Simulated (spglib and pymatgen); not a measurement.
Here is the system:

```
PrNiO3
1.0
    5.37446     0.00000     0.00000
    0.00000     7.63202     0.00000
    0.00000     0.00000     5.42801
Pr Ni O
4 4 12
Direct
  0.02970   0.25000   0.99425
  0.97030   0.75000   0.00575
  0.47030   0.75000   0.49425
  0.52970   0.25000   0.50575
  0.00000   0.50000   0.50000
  0.50000   0.50000   0.00000
  0.50000   0.00000   0.00000
  0.00000   0.00000   0.50000
  0.72305   0.53640   0.27611
  0.27695   0.46360   0.72389
  0.77695   0.46360   0.77611
  0.22305   0.53640   0.22389
  0.22305   0.96360   0.22389
  0.77695   0.03640   0.77611
  0.27695   0.03640   0.72389
  0.72305   0.96360   0.27611
  0.50501   0.75000   0.93310
  0.49499   0.25000   0.06690
  0.99499   0.25000   0.43310
  0.00501   0.75000   0.56690
```

Reduce this cell to its standard setting and name the space group.

Orthorhombic, point group mmm, Pearson symbol oP20; the primitive cell holds 20 atoms. Sites, in one of the equivalent choices of origin:

Space group Pnma (No. 62); a = 5.374 Å, b = 7.632 Å, c = 5.428 Å, α = β = γ = 90.00°

| atom | site | symmetry | x | y | z |
|---|---|---|---|---|---|
| Pr | 4c | .m. | 0.0297 | 0.2500 | 0.9942 |
| Ni | 4b | -1 | 0.0000 | 0.0000 | 0.5000 |
| O | 8d | 1 | 0.2230 | 0.5364 | 0.2239 |
| O | 4c | .m. | 0.4950 | 0.2500 | 0.0669 |

Structure: Materials Project mp-22280, relaxed with DFT. (spglib and pymatgen; tolerance 0.01 Å.)
